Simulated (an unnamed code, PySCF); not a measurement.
Gas-phase reaction in SMILES: FC(F)(F)CCl → FC(F)(F)[CH]Cl + H atom (the C-H bond at the site shown breaks; other sites are not compared here)
Geometries: B3LYP-D3(BJ)/def2-TZVP minima from the unnamed code, one conformer each, not searched for the lowest.

Wanted: bond dissociation energy (electronic energy difference), in kcal/mol. Correlated levels leave the core frozen unless marked. Open shells are spin-unrestricted. No spin-orbit coupling. No relativistic terms. CBS marks a two-point X^-3 extrapolation of the correlation energy; Hartree-Fock from the larger set. [CCSD(T)-MP2]/basis is that difference in the basis named.

```
level                                                                 program  bond dissociation energy (kcal/mol)  minus last row
-------------------------------------------------------------  --------------  -----------------------------------  --------------
HF/6-31G                                                              unnamed                                 86.4           -21.3
HF/cc-pV(Q+d)Z                                                        unnamed                                 83.6           -24.1
HF-D3(BJ)/def2-TZVPD                                            PySCF + dftd3                                 86.4           -21.3
BLYP/def2-TZVPD                                                       unnamed                                100.1            -7.6
r2SCAN-D3(BJ)/def2-TZVPD                                      unnamed + dftd3                                100.1            -7.6
B3LYP-D4/def2-TZVPD                                           unnamed + dftd4                                103.3            -4.4
PBE0-D3(BJ)/def2-TZVPD                                        unnamed + dftd3                                101.7            -6.0
r2SCAN0-D4/def2-TZVPD                                         unnamed + dftd4                                100.9            -6.8
M06-2X/def2-TZVPD                                                       PySCF                                106.0            -1.7
LC-wPBE-D3(BJ)/def2-TZVPD                                     unnamed + dftd3                                101.8            -5.9
wB97M-V/def2-TZVPD                                                    unnamed                                105.7            -2.0
MP2/6-31G*                                                            unnamed                                 99.9            -7.8
RI-MP2/cc-pV(T+d)Z                                                    unnamed                                106.1            -1.6
SCS-MP2/6-31G                                                         unnamed                                101.5            -6.2
RI-MP2/CBS(cc-pV(T+d)Z,cc-pV(Q+d)Z)+[CCSD(T)-MP2]/cc-pV(T+d)Z         unnamed                                107.7             0.0
```
